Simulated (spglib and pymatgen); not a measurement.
# KIO$_{3}$: one structure

Here is the system:

```xyz
40
Lattice="6.2726 3.6215 5.1659 -6.2726 3.6215 5.1659 0.0000 -7.2429 5.1659" Properties=species:S:1:pos:R:3 pbc="T T T"
K     -3.1227     2.0157    10.0388
K     -0.1843    -3.7122    10.0388
K      3.3070     1.6965    10.0388
K      3.1352    -1.6109    12.6246
K     -0.1725     3.5207    12.6246
K     -2.9627    -1.9097    12.6246
K      0.0000     0.0000     7.4580
K      0.0000     0.0000    15.2091
I      0.0000     0.0000     3.5316
I      0.0000     0.0000    11.2617
I     -3.1893     1.7153     6.1478
I      0.1091    -3.6197     6.1478
I      3.0801     1.9044     6.1478
I     -3.2094    -1.7113     8.7196
I      3.0867    -1.9237     8.7196
I      0.1226     3.6351     8.7196
O     -4.7222     0.9398     5.5671
O      1.5472    -4.5594     5.5671
O      3.1750     3.6196     5.5671
O     -3.1753     0.0093     8.1484
O      1.5796    -2.7545     8.1484
O      1.5957     2.7453     8.1484
O     -3.1194     3.1194     4.9912
O     -1.1418    -4.2612     4.9912
O      4.2612     1.1418     4.9912
O     -2.0039    -2.4353     7.5643
O      3.1110    -0.5178     7.5643
O     -1.1071     2.9531     7.5643
O     -1.9564     0.6409     5.3566
O      0.4231    -2.0148     5.3566
O      1.5333     1.3738     5.3566
O     -4.7372    -2.2832     7.9217
O      4.3460    -2.9610     7.9217
O      0.3913     5.2442     7.9217
O     -0.4002     1.5481    10.4022
O     -1.1406    -1.1206    10.4022
O      1.5408    -0.4275    10.4022
O     -0.4268     1.5423     2.6757
O     -1.1223    -1.1408     2.6757
O      1.5491    -0.4015     2.6757
```

Q: Determine the space group and list the independent atoms.

A: Trigonal, point group 3, Pearson symbol hR40; the primitive cell holds 40 atoms. Sites, in one of the equivalent choices of origin:

Space group R3, hexagonal axes (No. 146); a = b = 12.545 Å, c = 15.498 Å, α = β = 90.00°, γ = 120.00°

```
atom  site  symmetry       x       y       z
----  ----  --------  ------  ------  ------
K       9b         1  0.1478  0.3250  0.3144
K       9b         1  0.3426  0.1576  0.1479
K       3a        3.  0.0000  0.0000  0.4812
K       3a        3.  0.0000  0.0000  0.9814
I       3a        3.  0.0000  0.0000  0.2279
I       3a        3.  0.0000  0.0000  0.7267
I       9b         1  0.1754  0.3335  0.0634
I       9b         1  0.5104  0.0012  0.2293
O       9b         1  0.2468  0.2470  0.0259
O       9b         1  0.3325  0.4131  0.1924
O       9b         1  0.3922  0.1051  0.3221
O       9b         1  0.0615  0.4425  0.1548
O       9b         1  0.1854  0.1265  0.3456
O       9b         1  0.6059  0.1494  0.1778
O       9b         1  0.5242  0.2302  0.0045
O       9b         1  0.0370  0.1420  0.1727
```

Coordinates from mp-1200675 of the Materials Project (computed, not measured). Worked out with spglib and pymatgen to 0.01 Å.
